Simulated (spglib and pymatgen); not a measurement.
# ErGeRh2 in P6₃/mmc

```cif
data_Er6Ge6Rh12
_chemical_formula_sum 'Er6 Ge6 Rh12'
_space_group_name_H-M_alt 'P63/mmc'
_space_group_IT_number 194
_space_group_name_Hall '-P 6c 2c'
_cell_length_a 5.51532
_cell_length_b 5.51532
_cell_length_c 15.40320
_cell_angle_alpha 90.000
_cell_angle_beta 90.000
_cell_angle_gamma 120.000
loop_
_atom_site_label
_atom_site_type_symbol
_atom_site_symmetry_multiplicity
_atom_site_Wyckoff_symbol
_atom_site_fract_x
_atom_site_fract_y
_atom_site_fract_z
_atom_site_occupancy
Er1 Er 4 f 0.66667 0.33333 0.03807 1
Er2 Er 2 d 0.66667 0.33333 0.25000 1
Ge1 Ge 2 b 0.00000 0.00000 0.25000 1
Ge2 Ge 2 c 0.33333 0.66667 0.25000 1
Ge3 Ge 2 a 0.00000 0.00000 0.00000 1
Rh1 Rh 12 k 0.16799 0.33598 0.12729 1
```

Task: What layers does a cut along (100) meet, and what is the surface unit cell?

Result: Surface mesh 5.515 Å × 15.403 Å, angle 90.0°, area 84.95 Å². The stacking repeats (up to a lateral shift) every 4.776 Å. Layers (atoms within 0.1 Å grouped), per mesh:

```
layer  height (Å)       atoms  gap to next (Å)
-----  ----------  ----------  ---------------
1            0.01  Rh2 Er3 Ge             0.79
2            0.80         Rh4             0.80
3            1.60         Ge4             0.80
4            2.41         Rh4             0.79
5            3.20  Er3 Ge Rh2             1.58
```

Structure: Materials Project mp-1213221, relaxed with DFT. (spglib and pymatgen; tolerance 0.01 Å.)
